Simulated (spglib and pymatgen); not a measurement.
An unreduced description of a crystal follows.

```cif
data_Al20Nd2Ru4
_chemical_formula_sum 'Al20 Nd2 Ru4'
_space_group_name_H-M_alt 'P 1'
_space_group_IT_number 1
_cell_length_a 11.41192
_cell_length_b 6.83968
_cell_length_c 12.87073
_cell_angle_alpha 62.166
_cell_angle_beta 32.006
_cell_angle_gamma 53.177
loop_
_space_group_symop_operation_xyz
  'x, y, z'
loop_
_atom_site_label
_atom_site_type_symbol
_atom_site_fract_x
_atom_site_fract_y
_atom_site_fract_z
_atom_site_occupancy
Al1 Al 0.61749 0.40893 0.55151 1
Al2 Al 0.01530 0.50336 0.95424 1
Al3 Al 0.87197 0.66341 0.79703 1
Al4 Al 0.80806 0.29534 0.01302 1
Al5 Al 0.28248 0.17592 0.33552 1
Al6 Al 0.07524 0.96790 0.39430 1
Al7 Al 0.31300 0.20566 0.65654 1
Al8 Al 0.27395 0.50695 0.94559 1
Al9 Al 0.21857 0.80785 0.55151 1
Al10 Al 0.65647 0.39447 0.31307 1
Al11 Al 0.20411 0.84683 0.76543 1
Al12 Al 0.81659 0.96431 0.40295 1
Al13 Al 0.88643 0.62443 0.58311 1
Al14 Al 0.43407 0.07679 0.03547 1
Al15 Al 0.98556 0.47284 0.33552 1
Al16 Al 0.47305 0.06233 0.79703 1
Al17 Al 0.10498 0.99842 0.01302 1
Al18 Al 0.77754 0.26560 0.69200 1
Al19 Al 0.31659 0.46431 0.40295 1
Al20 Al 0.77395 0.00695 0.94559 1
Nd1 Nd 0.67140 0.86176 0.29814 1
Nd2 Nd 0.41914 0.60950 0.05040 1
Ru1 Ru 0.54527 0.73563 0.17427 1
Ru2 Ru 0.04527 0.23563 0.67427 1
Ru3 Ru 0.04527 0.23563 0.17427 1
Ru4 Ru 0.54527 0.73563 0.67427 1
```

**Question.** Find the space group, the conventional cell and the occupied Wyckoff positions.

**Answer.** Orthorhombic, point group mmm, Pearson symbol oS52; the primitive cell holds 26 atoms. Sites, in one of the equivalent choices of origin:

Space group Cmcm (No. 63); a = 9.067 Å, b = 10.243 Å, c = 9.135 Å, α = 90.00°, β = 90.00°, γ = 90.00°

| atom | site | symmetry | x | y | z |
|---|---|---|---|---|---|
| Nd | 4c | m2m | 0.0000 | 0.1239 | 0.7500 |
| Al | 8f | m.. | 0.0000 | 0.6228 | 0.0505 |
| Al | 8e | 2.. | 0.2287 | 0.0000 | 0.0000 |
| Al | 8f | m.. | 0.0000 | 0.1612 | 0.1015 |
| Al | 8g | ..m | 0.2738 | 0.1350 | 0.2500 |
| Al | 8g | ..m | 0.1488 | 0.3689 | 0.2500 |
| Ru | 8d | -1 | 0.2500 | 0.2500 | 0.0000 |

The structure is the DFT-relaxed one (GGA, GGA+U or r2SCAN) of Materials Project entry mp-1209876. By spglib and pymatgen, symprec 0.01 Å.
